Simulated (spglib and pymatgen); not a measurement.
## Ba$_{3}$P$_{4}$: a form to analyse

```cif
data_Ba24P32
_chemical_formula_sum 'Ba24 P32'
_space_group_name_H-M_alt 'Fdd2'
_space_group_IT_number 43
_space_group_name_Hall 'F 2 -2d'
_cell_length_a 14.99527
_cell_length_b 18.40157
_cell_length_c 6.23719
_cell_angle_alpha 90.000
_cell_angle_beta 90.000
_cell_angle_gamma 90.000
loop_
_atom_site_label
_atom_site_type_symbol
_atom_site_symmetry_multiplicity
_atom_site_Wyckoff_symbol
_atom_site_fract_x
_atom_site_fract_y
_atom_site_fract_z
_atom_site_occupancy
Ba1 Ba 16 b 0.00504 0.16890 0.24268 1
Ba2 Ba 8 a 0.00000 0.00000 0.74897 1
P1 P 16 b 0.17269 0.24698 0.50650 1
P2 P 16 b 0.09759 0.17430 0.72766 1
```

Problem. Which lines does a powder of this crystal give with neutron radiation (λ = 1.5401 Å)?

Solution. Simulated powder pattern, neutron, λ = 1.5401 Å (kinematic, ideal powder, no thermal factors, coherent scattering alone; the 30 strongest lines at most, above 1 %, up to 2θ = 90°):

```csv
2θ (°),I/Imax (%),hkl
16.11,29,(111)
22.65,24,(240)
23.29,15,(311)
27.06,46,(331)
31.02,73,(202)
31.48,71,(260)
32.55,15,(222)
36.28,100,(531)
41.24,90,(062)
47.19,48,(731)
49.71,14,(333)
50.33,13,(391)
55.79,46,(533)
56.36,45,(591)
57.35,12,(771)
59.19,24,(004)
59.55,11,(2 10 2)
60.29,22,(0 12 0)
64.17,30,(733)
64.70,30,(791)
68.59,36,(264)
69.35,35,(2 12 2)
69.47,22,(10 0 2)
69.73,21,(10 6 0)
71.94,29,(593)
76.08,12,(12 0 0)
79.43,20,(793)
85.73,24,(535)
87.16,22,(5 15 1)
89.55,26,(0 12 4)
```

Coordinates from mp-14289 of the Materials Project (computed, not measured). (spglib and pymatgen; tolerance 0.01 Å.)
